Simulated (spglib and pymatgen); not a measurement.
```
CELL_PARAMETERS angstrom
      3.84461     0.00000     0.00000
      0.00000     3.84461     0.00000
      0.00000     0.00000     3.84461
ATOMIC_POSITIONS crystal
  Tl 0.50000 0.50000 0.50000
  Hg 0.00000 0.00000 0.00000
```

### Question
Compute the reciprocal basis b1, b2, b3 (a_i·b_j = 2π δ_ij).

### Answer
rows in 1/Å:
```
1.6343  0.0000  0.0000
0.0000  1.6343  0.0000
0.0000  0.0000  1.6343
```

Zone volume 4.365 Å⁻³.

### Question
Reduce the Γ-centred 6×6×6 Monkhorst–Pack mesh by symmetry and time reversal: how many points are left?

### Answer
20 of 216.

Coordinates from mp-11473 of the Materials Project (computed, not measured). By spglib and pymatgen, symprec 0.01 Å.
